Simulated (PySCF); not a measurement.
Gas-phase reaction: 2 AlF₃.NH₃ + 6 H ⇌ 2 AlH₃.NH₃ + 3 F₂

Computed with PySCF and rigid-rotor harmonic-oscillator thermochemistry at 1 bar. † marks an energy on the PBE0/def2-TZVP geometry and frequencies; other levels use their own. MP2 freezes the core. 6-31G* has spherical d functions here. Open shells (unrestricted): H (multiplicity 2); the rest are closed-shell singlets. B3LYP is the form with VWN-RPA correlation. Adducts (AlF₃.NH₃, AlH₃.NH₃) have no counterpoise correction, and HF, PBE, BLYP, B3LYP and PBE0 lack dispersion. AlF₃.NH₃, AlH₃.NH₃: computed as isolated molecules; such fragments, hydroxides, amides, oligomers or adducts are transient or little studied in the gas. MP2 isn't extrapolated to the basis-set limit.

```
level               ΔH°(298 K), kJ
------------------  --------------
B3LYP/6-31G*                   [?]
B3LYP/def2-TZVP†              1384
BLYP/def2-TZVP†               1310
HF/def2-TZVP†                 1870
M06-2X/def2-TZVP†              [?]
MP2/def2-TZVPP†               1632
PBE/def2-TZVP†                 [?]
PBE0/def2-SVP†                1391
LDA/def2-TZVP†                 [?]
ωB97X-V/def2-TZVP†            1407
```

### Question
What belongs in the gaps?

### Answer

- B3LYP/6-31G*, ΔH°(298 K), kJ: 1299
- M06-2X/def2-TZVP†, ΔH°(298 K), kJ: 1544
- PBE/def2-TZVP†, ΔH°(298 K), kJ: 1338
- LDA/def2-TZVP†, ΔH°(298 K), kJ: 1308
